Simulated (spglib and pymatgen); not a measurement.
# Ca$_{2}$MnReO$_{6}$: one structure

```yaml
crystal:
  lattice:
    - [5.42974, 0.00000, 0.00000]
    - [0.00000, 5.61003, 0.00000]
    - [-5.34553, 0.00000, 7.72378]
  atoms:
    - { symbol: Ca, position: [0.26649, 0.94275, 0.75433] }
    - { symbol: Ca, position: [0.73351, 0.05725, 0.24567] }
    - { symbol: Ca, position: [0.73351, 0.44275, 0.74567] }
    - { symbol: Ca, position: [0.26649, 0.55725, 0.25433] }
    - { symbol: Mn, position: [0.50000, 0.50000, 0.00000] }
    - { symbol: Mn, position: [0.50000, 0.00000, 0.50000] }
    - { symbol: Re, position: [0.00000, 0.50000, 0.50000] }
    - { symbol: Re, position: [0.00000, 0.00000, 0.00000] }
    - { symbol: O, position: [0.22931, 0.21795, 0.55019] }
    - { symbol: O, position: [0.77069, 0.78205, 0.44981] }
    - { symbol: O, position: [0.77069, 0.71795, 0.94981] }
    - { symbol: O, position: [0.22931, 0.28205, 0.05019] }
    - { symbol: O, position: [0.34159, 0.69325, 0.54696] }
    - { symbol: O, position: [0.65841, 0.30675, 0.45304] }
    - { symbol: O, position: [0.65841, 0.19325, 0.95304] }
    - { symbol: O, position: [0.34159, 0.80675, 0.04696] }
    - { symbol: O, position: [0.15113, 0.53104, 0.74467] }
    - { symbol: O, position: [0.84887, 0.46896, 0.25533] }
    - { symbol: O, position: [0.84887, 0.03104, 0.75533] }
    - { symbol: O, position: [0.15113, 0.96896, 0.24467] }
```

Q: Give the reciprocal lattice vectors (with 2π) and the volume of the Brillouin zone.

A: rows in 1/Å:
```
1.1572  0.0000  0.8009
0.0000  1.1200  0.0000
0.0000  0.0000  0.8135
```

Zone volume 1.054 Å⁻³.

Q: How many irreducible k-points remain of a Γ-centred 8×6×5 mesh, with time reversal?

A: 84 of 240.

Coordinates from mp-1106155 of the Materials Project (computed, not measured). (spglib and pymatgen; tolerance 0.01 Å.)
